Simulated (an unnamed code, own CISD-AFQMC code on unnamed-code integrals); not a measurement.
H3FSi2, SMILES `F[Si][SiH3]` (lower singlet) (charge 0, multiplicity 1). This singlet lies 1.07 eV below the relaxed triplet at the level frozen-core CCSD(T)/cc-pVTZ // PBE0-D3(BJ)/def2-TZVP (unnamed code).

Z-matrix (Å, degrees):
```
Si
H 1 1.4896
H 1 1.4940 2 108.72
H 1 1.4940 2 108.72 3 115.61
Si 1 2.4418 2 115.68 4 122.19
F 5 1.6167 1 98.41 2 -0.04
```
Charge 0, multiplicity 1.

Frozen-core energies in cc-pVDZ from the unnamed code at a geometry from PBE0-D3(BJ)/def2-TZVP; the HF reference has <S^2> = 0.00 (restricted, and unstable towards unrestricted orbitals) and the T1 diagnostic is 0.017.

```tsv
level	energy (Ha)	difference from CCSDT(Q) (mHa)
HF	-679.03902	420.86
MP2	-679.40630	53.57
CCSD	-679.44841	11.47
CCSD(T)	-679.45781	2.07
CCSDT	-679.45904	0.84
phaseless AFQMC, CISD trial (own CISD-AFQMC code on the unnamed code integrals; ±0.36 mHa)	-679.46020	-0.32
CCSDT(Q)	-679.45988	0.00
```
